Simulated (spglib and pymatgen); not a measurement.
Simulated powder pattern, Cu Kα, λ = 1.54184 Å (kinematic, ideal powder, no thermal factors, no anomalous dispersion; the 14 strongest lines at most, above 1 %, up to 2θ = 90°):

```
2θ (°)  I/Imax (%)
------  ----------
22.90          9.9
25.69           16
31.85           20
32.75          100
33.35           25
33.96           11
46.78           19
47.19           14
48.34           10
53.13           15
58.06          8.7
59.01           12
59.22           22
68.64           10
```

Which structure gives this pattern?
A) GdScO3, Pnma (No. 62), a = 5.7568 Å, b = 7.9626 Å, c = 5.4903 Å, α = β = γ = 90.00°
B) GdGaO3, Pnma (No. 62), a = 5.6197 Å, b = 7.7033 Å, c = 5.3732 Å, α = β = γ = 90.00°
C) GdTiO3, Pnma (No. 62), a = 5.7062 Å, b = 7.7467 Å, c = 5.4119 Å, α = β = γ = 90.00°
D) LaGaO3, Pnma (No. 62), a = 5.5887 Å, b = 7.8786 Å, c = 5.5592 Å, α = β = γ = 90.00°

B, GdGaO3, Pnma (No. 62), a = 5.6197 Å, b = 7.7033 Å, c = 5.3732 Å, α = β = γ = 90.00°

Other candidates: LaGaO3, DFT-relaxed, Materials Project mp-5837; GdScO3, DFT-relaxed, Materials Project mp-5690; GdTiO3, DFT-relaxed, Materials Project mp-510278.

Structure: Materials Project mp-18656, relaxed with DFT. By spglib and pymatgen, symprec 0.01 Å.
